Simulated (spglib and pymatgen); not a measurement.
A powder of Gd₃CuSnS₇ is hexagonal.

Simulated powder pattern, Cu Kα, λ = 1.54184 Å (kinematic, ideal powder, no thermal factors, no anomalous dispersion; the 18 strongest lines at most, above 1 %, up to 2θ = 90°):

| 2θ (°) | I/Imax (%) |
|---|---|
| 20.73 | 17 |
| 22.96 | 14 |
| 25.23 | 100 |
| 27.54 | 12 |
| 28.67 | 21 |
| 30.55 | 14 |
| 34.55 | 12 |
| 35.65 | 28 |
| 36.32 | 50 |
| 37.86 | 14 |
| 40.18 | 22 |
| 40.64 | 14 |
| 44.74 | 14 |
| 46.92 | 22 |
| 48.17 | 13 |
| 48.75 | 22 |
| 51.00 | 14 |
| 67.95 | 11 |

### Question
Assign Miller indices and find the cell.

### Answer
Centring P, a = b = 9.8939 Å, c = 6.2265 Å, α = β = 90.00°, γ = 120.00°. Lines: 20.73° (2 0 -2 0), 22.96° (1 1 -2 1), 25.23° (2 0 -2 1), 27.54° (2 1 -3 0)+(1 2 -3 0), 28.67° (0002), 30.55° (1 0 -1 2), 34.55° (3 0 -3 1), 35.65° (2 0 -2 2), 36.32° (2 2 -4 0), 37.86° (3 1 -4 0)+(1 3 -4 0), 40.18° (2 1 -3 2)+(1 2 -3 2), 40.64° (1 3 -4 1)+(3 1 -4 1), 44.74° (4 0 -4 1), 46.92° (2 2 -4 2), 48.17° (3 1 -4 2)+(1 3 -4 2), 48.75° (2 0 -2 3), 51.00° (4 1 -5 1)+(1 4 -5 1), 67.95° (1 5 -6 2)+(5 1 -6 2). The structure behind the pattern has space group P6₃ (No. 173); the lines alone need not fix it.

The structure is the DFT-relaxed one (GGA, GGA+U or r2SCAN) of Materials Project entry mp-556782. Analysis: spglib and pymatgen, 0.01 Å.
